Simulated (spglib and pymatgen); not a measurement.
## ZnP2 in P4₃2₁2

Space group P4₃2₁2 (No. 96); a = 5.0527 Å, b = 5.0527 Å, c = 18.4153 Å, α = 90.00°, β = 90.00°, γ = 90.00°

| atom | site | symmetry | x | y | z |
|---|---|---|---|---|---|
| Zn | 8b | 1 | 0.1550 | 0.3630 | 0.3008 |
| P | 8b | 1 | 0.4816 | 0.4905 | 0.1260 |
| P | 8b | 1 | 0.3027 | 0.1807 | 0.1908 |

The cell is strained by +2 % along [001]; perpendicular directions and fractional coordinates are kept.

Problem. What space group results, and how do the sites split?

Solution. Tetragonal, point group 422 (order 8, from 8), Pearson symbol tP24. Geometry alone; nothing is said of energy. Sites in one of the equivalent settings:

Space group P4₃2₁2 (No. 96); a = 5.053 Å, b = 5.053 Å, c = 18.784 Å, α = 90.00°, β = 90.00°, γ = 90.00°

| atom | site | symmetry | x | y | z |
|---|---|---|---|---|---|
| Zn | 8b | 1 | 0.1550 | 0.3630 | 0.3008 |
| P | 8b | 1 | 0.4816 | 0.4905 | 0.1260 |
| P | 8b | 1 | 0.3027 | 0.1807 | 0.1908 |

The structure is the DFT-relaxed one (GGA, GGA+U or r2SCAN) of Materials Project entry mp-11025. By spglib and pymatgen, symprec 0.01 Å.
